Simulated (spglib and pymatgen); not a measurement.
Sr3AlO4F in I4/mcm

Space group I4/mcm (No. 140); a = b = 6.8358 Å, c = 11.2626 Å, α = β = γ = 90.00°

| atom | site | symmetry | x | y | z |
|---|---|---|---|---|---|
| Sr | 8h | m.2m | 0.1687 | 0.3313 | 0.0000 |
| Sr | 4a | 422 | 0.0000 | 0.0000 | 0.2500 |
| Al | 4b | -42m | 0.0000 | 0.5000 | 0.2500 |
| O | 16l | ..m | 0.3578 | 0.1422 | 0.1481 |
| F | 4c | 4/m.. | 0.0000 | 0.0000 | 0.0000 |

### Question
Expand the sites to the full conventional cell.

### Answer
36 atoms, in fractional coordinates:

| atom | x | y | z |
|---|---|---|---|
| Sr | 0.1687 | 0.3313 | 0.0000 |
| Sr | 0.1687 | 0.6687 | 0.5000 |
| Sr | 0.3313 | 0.1687 | 0.5000 |
| Sr | 0.3313 | 0.8313 | 0.0000 |
| Sr | 0.6687 | 0.1687 | 0.0000 |
| Sr | 0.6687 | 0.8313 | 0.5000 |
| Sr | 0.8313 | 0.3313 | 0.5000 |
| Sr | 0.8313 | 0.6687 | 0.0000 |
| Sr | 0.0000 | 0.0000 | 0.2500 |
| Sr | 0.0000 | 0.0000 | 0.7500 |
| Sr | 0.5000 | 0.5000 | 0.2500 |
| Sr | 0.5000 | 0.5000 | 0.7500 |
| Al | 0.0000 | 0.5000 | 0.2500 |
| Al | 0.0000 | 0.5000 | 0.7500 |
| Al | 0.5000 | 0.0000 | 0.2500 |
| Al | 0.5000 | 0.0000 | 0.7500 |
| O | 0.1422 | 0.3578 | 0.3519 |
| O | 0.1422 | 0.3578 | 0.6481 |
| O | 0.1422 | 0.6422 | 0.1481 |
| O | 0.1422 | 0.6422 | 0.8519 |
| O | 0.3578 | 0.1422 | 0.1481 |
| O | 0.3578 | 0.1422 | 0.8519 |
| O | 0.3578 | 0.8578 | 0.3519 |
| O | 0.3578 | 0.8578 | 0.6481 |
| O | 0.6422 | 0.1422 | 0.3519 |
| O | 0.6422 | 0.1422 | 0.6481 |
| O | 0.6422 | 0.8578 | 0.1481 |
| O | 0.6422 | 0.8578 | 0.8519 |
| O | 0.8578 | 0.3578 | 0.1481 |
| O | 0.8578 | 0.3578 | 0.8519 |
| O | 0.8578 | 0.6422 | 0.3519 |
| O | 0.8578 | 0.6422 | 0.6481 |
| F | 0.0000 | 0.0000 | 0.0000 |
| F | 0.0000 | 0.0000 | 0.5000 |
| F | 0.5000 | 0.5000 | 0.0000 |
| F | 0.5000 | 0.5000 | 0.5000 |

The structure is the DFT-relaxed one (GGA, GGA+U or r2SCAN) of Materials Project entry mp-15736. Analysis: spglib and pymatgen, 0.01 Å.
